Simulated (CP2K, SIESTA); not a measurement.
A CP2K input for a self-consistent single point of the (001) slab of Ti (cut from a parent of space group no. 194; 4 atoms in the cell) (DFT PBE, GPW, TZVP-MOLOPT-SR-GTH basis, GTH-PBE potentials (GTH_POTENTIALS)):

```
&GLOBAL
  PROJECT ti
  RUN_TYPE ENERGY_FORCE
  PRINT_LEVEL LOW
&END GLOBAL
&FORCE_EVAL
  METHOD Quickstep
  STRESS_TENSOR ANALYTICAL
  &DFT
    BASIS_SET_FILE_NAME BASIS_MOLOPT_UCL
    POTENTIAL_FILE_NAME GTH_POTENTIALS
    &QS
      METHOD GPW
      EPS_DEFAULT 1E-10
    &END QS
    &MGRID
      CUTOFF 600
      REL_CUTOFF 50
      NGRIDS 5
    &END MGRID
    &SCF
      SCF_GUESS ATOMIC
      EPS_SCF 1E-6
      MAX_SCF 100
      ADDED_MOS 9
      &DIAGONALIZATION
        ALGORITHM STANDARD
      &END DIAGONALIZATION
      &MIXING
        METHOD BROYDEN_MIXING
        ALPHA 0.3
        NBUFFER 12
        BETA 1
      &END MIXING
      &SMEAR ON
        METHOD GAUSSIAN
        SIGMA [eV] 0.272
      &END SMEAR
    &END SCF
    &KPOINTS
      SCHEME MONKHORST-PACK 9 9 1
    &END KPOINTS
    &XC
      &XC_FUNCTIONAL PBE
      &END XC_FUNCTIONAL
    &END XC
    &PRINT
      &MO
        EIGENVALUES T
        OCCUPATION_NUMBERS T
        NDIGITS 8
        FILENAME mo
        &EACH
          QS_SCF 0
        &END EACH
        ADD_LAST NUMERIC
      &END MO
      &MULLIKEN OFF
      &END MULLIKEN
    &END PRINT
  &END DFT
  &SUBSYS
    &CELL
      A 2.87356300 0.00000000 0.00000000
      B -1.43678200 2.48857900 0.00000000
      C 0.00000000 0.00000000 16.96130000
      PERIODIC XYZ
    &END CELL
    &COORD
      SCALED
      Ti       0.33333300     0.66666700     0.29478900
      Ti       0.66666700     0.33333300     0.43160000
      Ti       0.33333300     0.66666700     0.56840600
      Ti       0.66666700     0.33333300     0.70521100
    &END COORD
    &KIND Ti
      BASIS_SET TZVP-MOLOPT-SR-GTH-q12
      POTENTIAL GTH-PBE-q12
    &END KIND
  &END SUBSYS
  &PRINT
    &FORCES ON
    &END FORCES
    &STRESS_TENSOR ON
    &END STRESS_TENSOR
  &END PRINT
&END FORCE_EVAL
```

Problem. Translate this input to SIESTA.

Solution. This is the input that was run; spellings and numerical settings could be chosen otherwise.

```
# files in the folder: Ti.psml (PseudoDojo PBE standard)
SystemName  Ti
SystemLabel ti

NumberOfAtoms                4
NumberOfSpecies              1
%block ChemicalSpeciesLabel
  1 22 Ti
%endblock ChemicalSpeciesLabel
LatticeConstant              2.873563 Ang
%block LatticeVectors
     1.000000000    0.000000000    0.000000000
    -0.500000174    0.866025558    0.000000000
     0.000000000    0.000000000    5.902532849
%endblock LatticeVectors
AtomicCoordinatesFormat      ScaledCartesian
%block AtomicCoordinatesAndAtomicSpecies
    -0.000000616    0.577350661    1.740001756  1
     0.500000442    0.288674897    2.547533177  1
    -0.000000616    0.577350661    3.355035086  1
     0.500000442    0.288674897    4.162531093  1
%endblock AtomicCoordinatesAndAtomicSpecies

XC.functional                GGA
XC.authors                   PBE
PAO.BasisSize                DZP
PAO.EnergyShift              0.005 Ry
MeshCutoff                   300 Ry
%block kgrid.MonkhorstPack
    9   0   0  0.0
    0   9   0  0.0
    0   0   1  0.0
%endblock kgrid.MonkhorstPack
OccupationFunction           MP
OccupationMPOrder            0
ElectronicTemperature        0.272 eV

MaxSCFIterations             150
SCF.Mixer.Method             Pulay
SCF.Mixer.Weight             0.2
SCF.Mixer.History            8
SCF.DM.Tolerance             1.0E-04
Diag.ParallelOverK           true
WriteForces                  true
```

Basis settings and potentials, where a program has them, do not carry over. This input uses DFT, GGA PBE, numerical atomic orbitals DZP, PseudoDojo PBE standard norm-conserving potentials (rewritten from UPF to PSML).

The starting cell comes from a database of computed structures (which also holds hypothetical and non-ambient phases and stackings), without a prior relaxation at this level. The slab is cut from that crystal, and its faces are unrelaxed. Its lattice was rescaled in the plane by a random factor within 2.5 % of one. For this run, on top of that: lattice scaled in the plane by 0.98.
